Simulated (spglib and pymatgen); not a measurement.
DyH3O3 in P6₃/m

Space group P6₃/m (No. 176); a = b = 6.251 Å, c = 3.521 Å, α = β = 90.00°, γ = 120.00°

```csv
atom,site,symmetry,x,y,z
Dy,2c,-6..,0.3333,0.6667,0.2500
H,6h,m..,0.2766,0.1359,0.2500
O,6h,m..,0.3949,0.3106,0.2500
```

In the conventional cell, repeated periodically, the O atom at (0.3949, 0.3106, 0.2500) of the first cell is replaced by Sc; no atom relaxes.

### Question
Give the symmetry of the changed crystal and its independent sites.

### Answer
Monoclinic, point group m (order 2, from 12), Pearson symbol mP14. Sites in one of the equivalent settings:

Space group Pm (No. 6); a = c = 6.251 Å, b = 3.521 Å, α = γ = 90.00°, β = 120.00°

```csv
atom,site,symmetry,x,y,z
Dy,1b,m,0.3333,0.5000,0.6667
Dy,1a,m,0.6667,0.0000,0.3333
H,1b,m,0.8641,0.5000,0.1407
H,1a,m,0.1359,0.0000,0.8593
H,1a,m,0.7234,0.0000,0.8641
H,1b,m,0.2766,0.5000,0.1359
H,1b,m,0.8593,0.5000,0.7234
H,1a,m,0.1407,0.0000,0.2766
O,1a,m,0.6051,0.0000,0.6894
Sc,1b,m,0.3949,0.5000,0.3106
O,1b,m,0.9157,0.5000,0.6051
O,1a,m,0.0843,0.0000,0.3949
O,1a,m,0.3106,0.0000,0.9157
O,1b,m,0.6894,0.5000,0.0843
```

Coordinates from mp-24074 of the Materials Project (computed, not measured). (spglib and pymatgen; tolerance 0.01 Å.)
